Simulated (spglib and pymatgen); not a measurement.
A powder of Be₂Nb₃ is tetragonal.

Simulated powder pattern, Cu Kα, λ = 1.54184 Å (kinematic, ideal powder, no thermal factors, no anomalous dispersion; the 18 strongest lines at most, above 1 %, up to 2θ = 90°):

```json
[
 {"2θ (°)": "19.22", "I/Imax (%)": "17"},
 {"2θ (°)": "26.42", "I/Imax (%)": "9.6"},
 {"2θ (°)": "30.61", "I/Imax (%)": "61"},
 {"2θ (°)": "32.88", "I/Imax (%)": "49"},
 {"2θ (°)": "38.36", "I/Imax (%)": "100"},
 {"2θ (°)": "39.00", "I/Imax (%)": "30"},
 {"2θ (°)": "40.86", "I/Imax (%)": "70"},
 {"2θ (°)": "43.83", "I/Imax (%)": "46"},
 {"2θ (°)": "54.39", "I/Imax (%)": "16"},
 {"2θ (°)": "58.24", "I/Imax (%)": "18"},
 {"2θ (°)": "63.70", "I/Imax (%)": "14"},
 {"2θ (°)": "65.04", "I/Imax (%)": "24"},
 {"2θ (°)": "66.79", "I/Imax (%)": "29"},
 {"2θ (°)": "68.94", "I/Imax (%)": "11"},
 {"2θ (°)": "72.32", "I/Imax (%)": "20"},
 {"2θ (°)": "80.14", "I/Imax (%)": "14"},
 {"2θ (°)": "83.76", "I/Imax (%)": "13"},
 {"2θ (°)": "86.98", "I/Imax (%)": "11"}
]
```

Task: Assign Miller indices and find the cell.

Result: Centring P, a = b = 6.532 Å, c = 3.374 Å, α = β = γ = 90.00°. Lines: 19.22° (110), 26.42° (001), 30.61° (210), 32.88° (111), 38.36° (201), 39.00° (220), 40.86° (211), 43.83° (310), 54.39° (002), 58.24° (410), 63.70° (212), 65.04° (411), 66.79° (331), 68.94° (222), 72.32° (312), 80.14° (511), 83.76° (412), 86.98° (530). The structure behind the pattern has space group P4/mbm (No. 127); the lines alone need not fix it.

Coordinates from mp-11272 of the Materials Project (computed, not measured). (spglib and pymatgen; tolerance 0.01 Å.)
